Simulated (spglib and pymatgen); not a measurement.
Film: ScTlTe2, R-3m, hexagonal axes (No. 166), a = b = 4.2738 Å, c = 24.2195 Å, α = β = 90.00°, γ = 120.00°.

Substrate: Al2O3, R-3c, hexagonal axes (No. 167), a = b = 4.8050 Å, c = 13.1162 Å, α = β = 90.00°, γ = 120.00°; face (100).

Question: Find a small coincidence cell for low-index faces of ScTlTe2 on Al2O3 (100), and its misfit.

Answer: This is not unique; one that fits is lattice matching after Zur and McGill, cells up to 250 Å², about 3 % in length and 1 % in angle, strain as put on the film; geometry alone, chemistry at the interface ignored.

```csv
film face,film meshes,substrate meshes,area (Å²),side 1 (Å),side 2 (Å),angle (°),strain 1 (%),strain 2 (%)
(001),12,3,189.1,13.12,14.42,90.0,+2.3,-2.6
(100),none,–,–,–,–,–,–,–
(110),none,–,–,–,–,–,–,–
(012),none,–,–,–,–,–,–,–
```

Al2O3: Structure: Materials Project mp-1143, relaxed with DFT.

The structure is the DFT-relaxed one (GGA, GGA+U or r2SCAN) of Materials Project entry mp-13314. (spglib and pymatgen; tolerance 0.01 Å.)
